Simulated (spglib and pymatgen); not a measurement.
Simulated powder pattern, Co Kα, λ = 1.79026 Å (kinematic, ideal powder, no thermal factors, no anomalous dispersion; the 14 strongest lines at most, above 1 %, up to 2θ = 90°):

| 2θ (°) | I/Imax (%) |
|---|---|
| 6.83 | 100 |
| 13.68 | 7.9 |
| 26.69 | 9.2 |
| 31.69 | 8.3 |
| 36.07 | 70 |
| 37.77 | 35 |
| 43.40 | 8.4 |
| 47.39 | 18 |
| 49.28 | 12 |
| 54.48 | 24 |
| 63.72 | 15 |
| 67.09 | 23 |
| 76.51 | 12 |
| 80.68 | 7.0 |

Problem. To which candidate does the pattern belong?
A. K2La2Ti3O10, I4/mmm (No. 139), a = b = 3.9112 Å, c = 30.0576 Å, α = β = γ = 90.00°
B. K2Ti(TeO4)3, C2 (No. 5), a = 12.4746 Å, b = 7.2566 Å, c = 7.2174 Å, α = γ = 90.00°, β = 124.91°
C. La2MgTiO6, P2₁/c (No. 14), a = 5.5845 Å, b = 5.6593 Å, c = 9.6866 Å, α = γ = 90.00°, β = 125.11°
D. La2Ti3(AgO5)2, I4/mmm (No. 139), a = b = 3.8639 Å, c = 29.2607 Å, α = β = γ = 90.00°

Solution. A, K2La2Ti3O10, I4/mmm (No. 139), a = b = 3.9112 Å, c = 30.0576 Å, α = β = γ = 90.00°

Other candidates: K2Ti(TeO4)3, DFT-relaxed, Materials Project mp-1223905; La2Ti3(AgO5)2, DFT-relaxed, Materials Project mp-6000; La2MgTiO6, DFT-relaxed, Materials Project mp-6457.

The structure is the DFT-relaxed one (GGA, GGA+U or r2SCAN) of Materials Project entry mp-6548. Analysis: spglib and pymatgen, 0.01 Å.
